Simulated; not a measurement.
## The stack of Hf2NOF MXene under 2H-MoS2, shifted by two thirds of the diagonal between two gates

Aim: screening and gap of the neutral stack of Hf2NOF MXene under 2H-MoS2, shifted by two thirds of the diagonal between oppositely charged gates.

Method: plane-wave DFT, PBE-D3(BJ), built-in PAW.

Most raw output is cut from this account.

### 1. Set-up

The cell holds 8 atoms: 1 F, 2 Hf, 1 N, 1 O, 2 S and 1 Mo. Its edges and angles: a = 3.199 Å, b = 3.199 Å, c = 53.167 Å, α = 90.0°, β = 90.0°, γ = 120.0°. Regions: layer 1: Hf2NOF MXene, 5 atoms (1 F, 2 Hf, 1 N and 1 O); layer 2: 2H-MoS2, 3 atoms (2 S and 1 Mo). Vacuum lies along c.

### 2. Relaxation

The starting cell is a guess, so the in-plane lattice and the atoms are relaxed first, with the slab cut off from its images along the normal.

Contents of input.yaml:

```yaml
crystal:
  lattice:
    - [3.19875, 0.0, 0.0]
    - [-1.599375, 2.7701987604, 0.0]
    - [0.0, 0.0, 53.1669388402]
  atoms:
    - { symbol: F, position: [0.3333333333, 0.6666666667, 0.3959227381] }
    - { symbol: Hf, position: [0.6666666667, 0.3333333333, 0.4160950486] }
    - { symbol: "N", position: [0.0, 0.0, 0.4399734175] }
    - { symbol: Hf, position: [0.3333333333, 0.6666666667, 0.4638517864] }
    - { symbol: O, position: [0.6666666667, 0.3333333333, 0.487226492] }
    - { symbol: S, position: [0.0, 0.0, 0.5427121013] }
    - { symbol: Mo, position: [0.6666666667, 0.3333333333, 0.5733946817] }
    - { symbol: S, position: [0.0, 0.0, 0.6040772619] }
  periodic: [true, true, false]
kpoints:
  mp_grid: { grid: [12, 12, 1] }
hamiltonian:
  xc: pbe
  dispersion: d3bj
scf:
  occupations: { method: fermi_dirac, width: 0.05 }
  convergence: { dr2_threshold: 1.0e-09 }
relax:
  f_tol: 0.004
  max_steps: 90
  cell: {}
output:
  write_potential: true
  write_density: true
  volumetric_format: npy
```

On the command line:

```console
> dft run input.yaml --threads 4 --pin off --max-ram 6144MiB --backend cpu --events-out ev --progress --plain --runs-dir out
```

Run time: 4.2 min. Hardware: 4 threads of Arm Neoverse V1, shared host; peak memory 1.2 GiB.

This run has no spin polarisation, although Mo can carry a moment.

The steps of the relaxation:

| step | energy less that of the first step (eV) | largest force component (eV/Å) | volume (Å³) |
| --- | --- | --- | --- |
| 1 | 0.0000 | 3.5506 | 471.12 |
| 2 | -0.9051 | 1.5817 | 472.15 |
| 3 | -1.0555 | 0.4232 | 461.89 |
| 4 | -1.0652 | 0.0635 | 464.69 |
| 5 | -1.0659 | 0.0356 | 464.25 |
| 6 | -1.0662 | 0.0380 | 463.90 |
| 7 | -1.0662 | 0.0227 | 463.93 |
| 8 | -1.0663 | 0.0091 | 463.78 |
| 9 | -1.0663 | 0.0001 | 463.87 |
| 10* | -1.0629 | 0.0010 | 463.87 |
| 11 | -1.0630 | 0.0003 | 463.69 |
| 12* | -1.0629 | 0.0003 | 463.69 |

Relaxation steps marked * repeat the geometry before them on a plane-wave basis chosen anew for their cell, so energy and pressure can jump there.

The run keeps the 6 symmetry operations that it works with, so distortions that break them were not tested.

| cell as run | before | after | change |
| --- | --- | --- | --- |
| a (Å) | 3.199 | 3.173 | -0.8 % |
| b (Å) | 3.199 | 3.173 | -0.8 % |

The atoms that moved most (Å, along periodic axes as changes of fractional coordinates times the final cell, across vacuum about the mean position):

| atom | dx | dy | dz | length |
| --- | --- | --- | --- | --- |
| S8 | 0.000 | 0.000 | -0.270 | 0.270 |
| Hf4 | 0.000 | 0.000 | 0.248 | 0.248 |
| Hf2 | 0.000 | 0.000 | 0.219 | 0.219 |
| N3 | 0.000 | 0.000 | 0.218 | 0.218 |
| Mo7 | 0.000 | 0.000 | -0.200 | 0.200 |
| S6 | 0.000 | 0.000 | -0.125 | 0.125 |
| F1 | 0.000 | 0.000 | -0.107 | 0.107 |
| O5 | 0.000 | 0.000 | 0.016 | 0.016 |

Numbers from this step:

- energy at zero smearing: -39974.1249 eV

The lattice constant a goes from 3.199 to 3.173 Å.

### 3. Gated layer, displacement field 0

The slab is cut off from its images along the normal. Two sheets of opposite charge stand for the gates, so the stack stays neutral in a displacement field; barriers ahead of the sheets keep electrons from leaking to them. The uncharged case sets the zero.

The cell differs from the one that the last finished run ended in (c 53.167 → 52.004 Å).

Contents of input.yaml:

```yaml
crystal:
  lattice:
    - [3.1734286977, 0.0, 0.0]
    - [-1.5867143488, 2.7482698693, 0.0]
    - [0.0, 0.0, 52.0036434318]
  atoms:
    - { symbol: F, position: [0.3333333333, 0.6666666667, 0.3951646201] }
    - { symbol: Hf, position: [0.6666666667, 0.3333333333, 0.42205534] }
    - { symbol: "N", position: [0.0, 0.0, 0.4464542301] }
    - { symbol: Hf, position: [0.3333333333, 0.6666666667, 0.4714463281] }
    - { symbol: O, position: [0.6666666667, 0.3333333333, 0.4908776143] }
    - { symbol: S, position: [0.0, 0.0, 0.5448819293] }
    - { symbol: Mo, position: [0.6666666667, 0.3333333333, 0.5748251197] }
    - { symbol: S, position: [0.0, 0.0, 0.6048353799] }
  periodic: [true, true, false]
  symmetry: { detect: true }
kpoints:
  mp_grid: { grid: [30, 30, 1] }
  band_path:
    path: [[0, 0, 0], [0.5, 0, 0], [0.33333333, 0.33333333, 0], [0, 0, 0]]
    npoints: 16
hamiltonian:
  xc: pbe
  dispersion: d3bj
scf:
  occupations: { method: fermi_dirac, width: 0.02585 }
  convergence: { dr2_threshold: 1.0e-10 }
output:
  forces: true
  eigenvalues: true
  dos: { projected: true, e_range: [-3, 3], de: 0.01 }
  write_potential: true
  write_density: true
  volumetric_format: npy
  elf: true
external_charges:
  - { charge: 0, barrier: 10, axis: 3, height: 33.954, sigma: 0.25 }
  - { charge: 0, barrier: 10, axis: 3, height: 18.05, sigma: 0.25 }
```

The job ended after 2.9 min (4 threads; peak memory 2.1 GiB).

This step gave:

```
energy at zero smearing                                                             : -39974.0901 eV
potential beyond the upper barrier and gate, less the barrier, from the Fermi level : 4.901 eV
```

Running mean over a fixed 2.7 Å (it still follows the layers) of the planar mean; beyond a gate it holds the 10 eV model barrier. Table of electron's electrostatic potential energy less the Fermi level by z:

| z (Å) | electron's electrostatic potential energy less the Fermi level (eV) |
| --- | --- |
| 4 | 13.6 |
| 5 | 13.6 |
| 6 | 13.6 |
| 7 | 13.6 |
| 8 | 13.6 |
| 9 | 13.6 |
| 10 | 13.6 |
| 11 | 13.6 |
| 12 | 13.6 |
| 13 | 13.6 |
| 14 | 13.6 |
| 15 | 13.6 |
| 16 | 13.6 |
| 17 | 12.4 |
| 18 | 8.75 |
| 19 | 4.09 |
| 20 | -1.54 |
| 21 | -8.02 |
| 22 | -11.1 |
| 23 | -11.8 |
| 24 | -11.8 |
| 25 | -9.39 |
| 26 | -3.35 |
| 27 | -0.330 |
| 28 | -3.48 |
| 29 | -10.8 |
| 30 | -11.5 |
| 31 | -9.50 |
| 32 | -2.29 |
| 33 | 3.95 |
| 34 | 9.95 |
| 35 | 13.7 |
| 36 | 14.9 |
| 37 | 14.9 |
| 38 | 14.9 |
| 39 | 14.9 |
| 40 | 14.9 |
| 41 | 14.9 |
| 42 | 14.9 |
| 43 | 14.9 |
| 44 | 14.9 |
| 45 | 14.9 |
| 46 | 14.9 |
| 47 | 14.9 |
| 48 | 14.9 |

The density of states has structure finer than the step of the table below, so its rows give means over 0.1 eV, whole bins alone (the curve runs from -3 to 1.99 eV). Peaks (eV: height): -2.70: 6.92, -1.65: 5.23, 1.39: 10.4, 1.44: 11.6, 1.68: 11.9, 1.77: 11.2, 1.93: 8.36.

Table of density of states by energy, zero at the Fermi level; means over each step:

energy (eV), density of states (states/eV a cell) and a bar:
```
     -2.9        2.7 ######
     -2.8        3.5 #########
     -2.7        5.1 ##############
     -2.6        3.9 ##########
     -2.5        3.1 #######
     -2.4        2.4 #####
     -2.3        2.3 #####
     -2.2        2.0 ####
     -2.1        1.9 ####
     -2.0        2.0 ####
     -1.9        2.5 ######
     -1.8        3.0 #######
     -1.7        3.6 #########
     -1.6        4.4 ############
     -1.5        3.8 ##########
     -1.4        3.6 #########
     -1.3        3.3 ########
     -1.2        2.9 #######
     -1.1        2.6 ######
     -1.0        2.3 #####
     -0.9        2.2 #####
     -0.8        1.6 ###
     -0.7        1.2 #
     -0.6        1.3 ##
     -0.5        1.6 ###
     -0.4        1.2 ##
     -0.3        0.9 #
     -0.2        0.7 
     -0.1        1.1 #
      0.0        1.2 #
      0.1        1.3 ##
      0.2        1.2 ##
      0.3        1.3 ##
      0.4        1.9 ####
      0.5        1.9 ####
      0.6        1.3 ##
      0.7        1.2 ##
      0.8        1.4 ##
      0.9        1.5 ##
      1.0        1.7 ###
      1.1        2.0 ####
      1.2        4.3 ###########
      1.3        5.5 ###############
      1.4        9.0 ##########################
      1.5        3.9 ##########
      1.6        3.8 ##########
      1.7       10.2 ##############################
      1.8        7.8 ######################
      1.9        7.1 ####################
```

Projected DOS per atom over height of the atomic layer and energy from the Fermi level. Layers: F Hf N Hf O S Mo S from below.

Ten even steps from '_' (0.00 states/eV) to '@' (3.43 states/eV), each cell a mean:
```
__--__::__::%%::
__::__::__::%%::
__::______::@@::
__::______..==..
__::____________
__::____________
__--____________
__::____________
__::____________
__..____________
__::____________
__::____________
__..________..__
__..________::__
__..______..==__
__..______..++..
__________::--::
__________::__::
__________::__::
__________::..--
__________==--==
__________::::::
```
Columns: height of the atomic layer (Å) from 20.6 to 31.5 (not evenly spaced); rows upwards: energy from the Fermi level (eV) from -2.98 to 1.97.

Electronic bands along the path, in eV, zero at the Fermi level:

| point | band 45 | band 46 | band 47 | band 48 | band 49 | band 50 | band 51 | band 52 |
| --- | --- | --- | --- | --- | --- | --- | --- | --- |
| Γ | -2.34 | -2.34 | -0.80 | 0.25 | 0.45 | 0.45 | 0.95 | 1.95 |
| halfway | -2.62 | -2.14 | -1.56 | -1.09 | 0.82 | 1.39 | 1.54 | 1.77 |
| M | -2.72 | -1.81 | -1.77 | -1.46 | 1.44 | 1.69 | 1.96 | 3.08 |
| halfway | -3.19 | -2.72 | -1.16 | -1.02 | 1.32 | 1.87 | 2.20 | 2.27 |
| K | -3.65 | -2.99 | -0.85 | 0.50 | 0.71 | 0.85 | 1.69 | 2.18 |
| halfway | -2.81 | -1.87 | -1.63 | -0.45 | -0.20 | 1.14 | 1.68 | 1.87 |
| Γ | -2.34 | -2.34 | -0.80 | 0.25 | 0.45 | 0.45 | 0.95 | 1.95 |

Force by atom:

| atom | x (eV/Å) | y (eV/Å) | z (eV/Å) | size |
| --- | --- | --- | --- | --- |
| F1 | 0.0000 | 0.0000 | 0.0184 | 0.0184 |
| Hf2 | 0.0000 | 0.0000 | -0.0016 | 0.0016 |
| N3 | 0.0000 | 0.0000 | -0.0215 | 0.0215 |
| Hf4 | 0.0000 | 0.0000 | 0.0103 | 0.0103 |
| O5 | 0.0000 | 0.0000 | 0.0054 | 0.0054 |
| S6 | 0.0000 | 0.0000 | -0.0007 | 0.0007 |
| Mo7 | 0.0000 | 0.0000 | -0.0111 | 0.0111 |
| S8 | 0.0000 | 0.0000 | -0.0802 | 0.0802 |

Electrostatic potential energy in the ca plane at fractional y = 0.333, with atoms of Hf and O and Mo within 0.2 Å of it. With pseudopotentials it is smooth inside the atoms' cores, unlike the true potential.

Values in eV, 5 rows by 16 columns, each cell a mean:
```
  9   9   9   9   8   0  -1  -7 -32 -27  -7  -9 -19  -1  -1  -6
  9   9   9   9   8   0  -2  -9 -40 -37  -7  -9 -43  -5   0  -6
  9   9   9   9   8   0  -1  -7 -32 -28  -7  -9 -21  -1  -1  -5
  9   9   9   9   8   0  -1  -4 -10  -9  -9 -19  -7   0  -3  -9
  9   9   9   9   8   0  -1  -4 -10  -9  -9 -19  -7   0  -3 -10
```
Columns run along c (16.0 Å, from fractional 0.25 to 0.56 of the cell; values clipped at the 3rd and 97th percentile), rows up along a (3.2 Å). Atoms in or near the plane, at fractional coordinates: Hf at (0.42, 0.67), O at (0.49, 0.67).

ELF in the ca plane at fractional y = 0.333, with atoms of Hf and O and Mo within 0.2 Å of it. It is the smooth field of the valence electrons, not physical close to the nuclei.

Ten even steps from '0' (0.00) to '9' (0.83), each cell a mean:
```
00000000111136642331125898400356533664356532
00000000000389983222259899710012237888322100
00000000000599995122279569820001248658521100
00000000000389983221158999710013337887323210
00000000121135532331114787300356633553366542
00000001355211125642231122003788863223688886
00000002466311246742342000005899875335789987
00000001344211224642221232003688863223688875
```
Columns run along c (16.0 Å, from fractional 0.33 to 0.63 of the cell), rows up along a (3.2 Å). Atoms in or near the plane, at fractional coordinates: Hf at (0.42, 0.67), O at (0.49, 0.67), Mo at (0.57, 0.67).

Valence density in the ca plane at fractional y = 0.333, with atoms of Hf and O and Mo within 0.2 Å of it. It is the smooth field of the valence electrons, not physical close to the nuclei.

Values in e/Å³, 5 rows by 16 columns, each cell a mean:
```
 3  4  0  0  2  0  0  0  2  2  0  0  0  0  0  0
 9 16  0  0  5  1  0  0  4  4  0  0  0  0  0  0
 3  5  0  0  2  0  0  0  2  2  0  0  0  0  0  0
 0  0  0  1  0  0  0  0  0  0  0  0  0  0  0  0
 0  0  0  1  0  0  0  0  0  0  0  0  0  0  0  0
```
Columns run along c (16.0 Å, from fractional 0.41 to 0.71 of the cell), rows up along a (3.2 Å). Atoms in or near the plane, at fractional coordinates: Hf at (0.42, 0.67), O at (0.49, 0.67), Mo at (0.57, 0.67).

There is no gap.

### 4. Gated layer, displacement field 0.905 V/nm

input.yaml: that of step 3 with these lines changed.

```diff
@@ -30,3 +30,2 @@
   eigenvalues: true
-  dos: { projected: true, e_range: [-3, 3], de: 0.01 }
   write_potential: true
@@ -34,5 +33,6 @@
   volumetric_format: npy
-  elf: true
 external_charges:
   - { charge: 0, barrier: 10, axis: 3, height: 33.954, sigma: 0.25 }
+  - { charge: -0.004361, axis: 3, height: 35.454, sigma: 0.33 }
   - { charge: 0, barrier: 10, axis: 3, height: 18.05, sigma: 0.25 }
+  - { charge: 0.004361, axis: 3, height: 16.55, sigma: 0.33 }
```

Run time: 3 min. Hardware: 4 threads; peak memory 2 GiB; 12 min of CPU time.

Numbers from this step:

```yaml
energy_at_zero_smearing: -39974.0828 eV
potential_beyond_the_upper_barrier_and_gate_less_the_barrier_from_the_fermi_level: 5.300 eV
```

Electronic bands along the path, in eV, zero at the Fermi level:

| point | band 45 | band 46 | band 47 | band 48 | band 49 | band 50 | band 51 | band 52 |
| --- | --- | --- | --- | --- | --- | --- | --- | --- |
| Γ | -2.22 | -2.22 | -0.68 | 0.25 | 0.46 | 0.46 | 0.93 | 2.07 |
| halfway | -2.51 | -2.02 | -1.45 | -1.09 | 0.81 | 1.51 | 1.66 | 1.77 |
| M | -2.60 | -1.76 | -1.69 | -1.34 | 1.55 | 1.69 | 2.07 | 3.19 |
| halfway | -3.08 | -2.60 | -1.06 | -1.00 | 1.44 | 1.87 | 2.24 | 2.36 |
| K | -3.54 | -2.87 | -0.74 | 0.50 | 0.71 | 0.97 | 1.69 | 2.29 |
| halfway | -2.69 | -1.75 | -1.51 | -0.45 | -0.20 | 1.25 | 1.80 | 1.99 |
| Γ | -2.22 | -2.22 | -0.68 | 0.25 | 0.46 | 0.46 | 0.93 | 2.07 |

Force by atom:

| atom | x (eV/Å) | y (eV/Å) | z (eV/Å) | size |
| --- | --- | --- | --- | --- |
| F1 | 0.0000 | 0.0000 | -0.0153 | 0.0153 |
| Hf2 | 0.0000 | 0.0000 | 0.0248 | 0.0248 |
| N3 | 0.0000 | 0.0000 | -0.0248 | 0.0248 |
| Hf4 | 0.0000 | 0.0000 | 0.0542 | 0.0542 |
| O5 | 0.0000 | 0.0000 | -0.0287 | 0.0287 |
| S6 | 0.0000 | 0.0000 | 0.0045 | 0.0045 |
| Mo7 | 0.0000 | 0.0000 | -0.0181 | 0.0181 |
| S8 | 0.0000 | 0.0000 | -0.0752 | 0.0752 |

There is no gap.

Of the bands kept, 2 cross the Fermi level on this path.

### 5. Gated layer, displacement field 1.81 V/nm

input.yaml: that of step 4 with these lines changed.

```diff
@@ -35,4 +35,4 @@
   - { charge: 0, barrier: 10, axis: 3, height: 33.954, sigma: 0.25 }
-  - { charge: -0.004361, axis: 3, height: 35.454, sigma: 0.33 }
+  - { charge: -0.008721, axis: 3, height: 35.454, sigma: 0.33 }
   - { charge: 0, barrier: 10, axis: 3, height: 18.05, sigma: 0.25 }
-  - { charge: 0.004361, axis: 3, height: 16.55, sigma: 0.33 }
+  - { charge: 0.008721, axis: 3, height: 16.55, sigma: 0.33 }
```

The job ended after 3.2 min (4 threads; peak memory 2 GiB).

There is no gap.

### 6. Gated layer, displacement field 2.71 V/nm

input.yaml: that of step 5 with these lines changed.

```diff
@@ -35,4 +35,4 @@
   - { charge: 0, barrier: 10, axis: 3, height: 33.954, sigma: 0.25 }
-  - { charge: -0.008721, axis: 3, height: 35.454, sigma: 0.33 }
+  - { charge: -0.013082, axis: 3, height: 35.454, sigma: 0.33 }
   - { charge: 0, barrier: 10, axis: 3, height: 18.05, sigma: 0.25 }
-  - { charge: 0.008721, axis: 3, height: 16.55, sigma: 0.33 }
+  - { charge: 0.013082, axis: 3, height: 16.55, sigma: 0.33 }
```

Wall time 3.1 min (4 threads); peak memory 2 GiB.

The electronic bands at the labelled points (eV, zero at the Fermi level):

| point | band 45 | band 46 | band 47 | band 48 | band 49 | band 50 | band 51 | band 52 |
| --- | --- | --- | --- | --- | --- | --- | --- | --- |
| Γ | -1.99 | -1.99 | -0.46 | 0.25 | 0.46 | 0.46 | 0.89 | 2.27 |
| halfway | -2.28 | -1.80 | -1.22 | -1.07 | 0.80 | 1.72 | 1.77 | 1.90 |
| M | -2.37 | -1.75 | -1.46 | -1.11 | 1.70 | 1.79 | 2.30 | 3.20 |
| halfway | -2.85 | -2.37 | -1.02 | -0.80 | 1.67 | 1.87 | 2.26 | 2.56 |
| K | -3.32 | -2.64 | -0.50 | 0.49 | 0.71 | 1.20 | 1.69 | 2.51 |
| halfway | -2.46 | -1.52 | -1.28 | -0.45 | -0.20 | 1.48 | 2.03 | 2.18 |
| Γ | -1.99 | -1.99 | -0.46 | 0.25 | 0.46 | 0.46 | 0.89 | 2.27 |

There is no gap.

Of the bands kept, 2 cross the Fermi level on this path.

### 7. Gated layer, displacement field 3.62 V/nm

input.yaml: that of step 6 with these lines changed.

```diff
@@ -30,2 +30,3 @@
   eigenvalues: true
+  dos: { projected: true, e_range: [-3, 3], de: 0.01 }
   write_potential: true
@@ -33,6 +34,7 @@
   volumetric_format: npy
+  elf: true
 external_charges:
   - { charge: 0, barrier: 10, axis: 3, height: 33.954, sigma: 0.25 }
-  - { charge: -0.013082, axis: 3, height: 35.454, sigma: 0.33 }
+  - { charge: -0.017443, axis: 3, height: 35.454, sigma: 0.33 }
   - { charge: 0, barrier: 10, axis: 3, height: 18.05, sigma: 0.25 }
-  - { charge: 0.013082, axis: 3, height: 16.55, sigma: 0.33 }
+  - { charge: 0.017443, axis: 3, height: 16.55, sigma: 0.33 }
```

The job ended after 3.5 min (4 threads; peak memory 2.1 GiB; 14 min of CPU time).

Running mean over a fixed 2.7 Å (it still follows the layers) of the planar mean; beyond a gate it holds the 10 eV model barrier. Table of electron's electrostatic potential energy less the Fermi level by z:

| z (Å) | electron's electrostatic potential energy less the Fermi level (eV) |
| --- | --- |
| 4 | 12.2 |
| 5 | 12.2 |
| 6 | 12.2 |
| 7 | 12.2 |
| 8 | 12.2 |
| 9 | 12.2 |
| 10 | 12.2 |
| 11 | 12.2 |
| 12 | 12.2 |
| 13 | 12.2 |
| 14 | 12.2 |
| 15 | 12.2 |
| 16 | 12.2 |
| 17 | 11.2 |
| 18 | 7.88 |
| 19 | 3.56 |
| 20 | -1.80 |
| 21 | -8.10 |
| 22 | -11.2 |
| 23 | -11.8 |
| 24 | -11.8 |
| 25 | -9.33 |
| 26 | -3.20 |
| 27 | -0.0502 |
| 28 | -3.09 |
| 29 | -10.3 |
| 30 | -11.0 |
| 31 | -9.02 |
| 32 | -1.73 |
| 33 | 4.71 |
| 34 | 11.0 |
| 35 | 15.0 |
| 36 | 16.4 |
| 37 | 16.5 |
| 38 | 16.5 |
| 39 | 16.5 |
| 40 | 16.5 |
| 41 | 16.5 |
| 42 | 16.5 |
| 43 | 16.5 |
| 44 | 16.5 |
| 45 | 16.5 |
| 46 | 16.5 |
| 47 | 16.5 |
| 48 | 16.5 |

There is no gap.

(Continued in part 2 of 2.)

[Logs are printed without paths, hosts, clocks, repeated set-up lines and the standing remarks that a program may print on its own settings, such as how far it seeks lower states.]

[Hosts, paths, dates, database ids (printed as entryN), source tags and the programs' standing remarks are cut or masked in the printed files.]

[Maps of the electrostatic potential energy from the program leave out the sawtooth potential of an applied field or a dipole correction, so their vacuum need not be flat; planar profiles and work functions include it.]

[The density of states shown here was stored with 400 of the rows of the run's finer table, so its peaks can read low, often by over a quarter, or be missed, and its means over a window can be off by a tenth or more.]
